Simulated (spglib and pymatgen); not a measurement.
Space group Imma (No. 74); a = 7.2317 Å, b = 10.3503 Å, c = 7.5222 Å, α = β = γ = 90.00°

| atom | site | symmetry | x | y | z |
|---|---|---|---|---|---|
| Na | 4c | .2/m. | 0.2500 | 0.2500 | 0.2500 |
| Na | 4a | 2/m.. | 0.0000 | 0.0000 | 0.0000 |
| Ga | 4b | 2/m.. | 0.0000 | 0.0000 | 0.5000 |
| Ni | 4d | .2/m. | 0.2500 | 0.2500 | 0.7500 |
| F | 4e | mm2 | 0.0000 | 0.7500 | 0.1409 |
| F | 8h | m.. | 0.0000 | 0.0887 | 0.2725 |
| F | 16j | 1 | 0.1966 | 0.1152 | 0.5634 |

Question: Expand the sites to the full conventional cell.

Answer: 44 atoms, in fractional coordinates:

```csv
atom,x,y,z
Na,0.2500,0.2500,0.2500
Na,0.2500,0.7500,0.7500
Na,0.7500,0.2500,0.2500
Na,0.7500,0.7500,0.7500
Na,0.0000,0.0000,0.0000
Na,0.0000,0.5000,0.0000
Na,0.5000,0.0000,0.5000
Na,0.5000,0.5000,0.5000
Ga,0.0000,0.0000,0.5000
Ga,0.0000,0.5000,0.5000
Ga,0.5000,0.0000,0.0000
Ga,0.5000,0.5000,0.0000
Ni,0.2500,0.2500,0.7500
Ni,0.2500,0.7500,0.2500
Ni,0.7500,0.2500,0.7500
Ni,0.7500,0.7500,0.2500
F,0.0000,0.2500,0.8591
F,0.0000,0.7500,0.1409
F,0.5000,0.2500,0.6409
F,0.5000,0.7500,0.3591
F,0.0000,0.0887,0.2725
F,0.0000,0.4113,0.2725
F,0.0000,0.5887,0.7275
F,0.0000,0.9113,0.7275
F,0.5000,0.0887,0.2275
F,0.5000,0.4113,0.2275
F,0.5000,0.5887,0.7725
F,0.5000,0.9113,0.7725
F,0.1966,0.1152,0.5634
F,0.1966,0.3848,0.5634
F,0.1966,0.6152,0.4366
F,0.1966,0.8848,0.4366
F,0.3034,0.1152,0.9366
F,0.3034,0.3848,0.9366
F,0.3034,0.6152,0.0634
F,0.3034,0.8848,0.0634
F,0.6966,0.1152,0.9366
F,0.6966,0.3848,0.9366
F,0.6966,0.6152,0.0634
F,0.6966,0.8848,0.0634
F,0.8034,0.1152,0.5634
F,0.8034,0.3848,0.5634
F,0.8034,0.6152,0.4366
F,0.8034,0.8848,0.4366
```

Structure: Materials Project mp-558993, relaxed with DFT. By spglib and pymatgen, symprec 0.01 Å.
